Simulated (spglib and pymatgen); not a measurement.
Space group P-1 (No. 2); a = 5.9327 Å, b = 5.9604 Å, c = 15.8119 Å, α = 90.00°, β = 89.98°, γ = 60.20°

```csv
atom,site,symmetry,x,y,z
Sr,2i,1,0.6633,0.6408,0.1331
Sr,2i,1,0.0037,0.0088,0.7476
Sr,1a,-1,0.0000,0.0000,0.0000
Sr,1b,-1,0.0000,0.0000,0.5000
Sr,2i,1,0.3342,0.3397,0.6435
Nb,2i,1,0.3313,0.3245,0.3436
Nb,2i,1,0.3369,0.3057,0.1509
O,2i,1,0.6524,0.0724,0.3947
O,2i,1,0.0762,0.2620,0.3949
O,2i,1,0.2725,0.6376,0.3967
O,2i,1,0.0398,0.5441,0.2476
O,2i,1,0.5506,0.3938,0.2438
O,2i,1,0.4117,0.0158,0.2504
O,2i,1,0.6463,0.0468,0.0979
O,2i,1,0.0737,0.2321,0.1122
O,2i,1,0.2776,0.5990,0.0861
```

Primitive lattice vectors (Å):
```
 5.9327   0.0000   0.0000
 2.9618   5.1725   0.0000
 0.0062  -0.0030  15.8119
```

### Question
Compute the reciprocal basis b1, b2, b3 (a_i·b_j = 2π δ_ij).

### Answer
rows in 1/Å:
```
 1.0591  -0.6064  -0.0005
 0.0000   1.2147   0.0002
 0.0000   0.0000   0.3974
```

Zone volume 0.5112 Å⁻³.

### Question
Reduce the Γ-centred 5×5×2 Monkhorst–Pack mesh by symmetry and time reversal: how many points are left?

### Answer
26 of 50.

Structure: Materials Project mp-1187317, relaxed with DFT. Analysis: spglib and pymatgen, 0.01 Å.
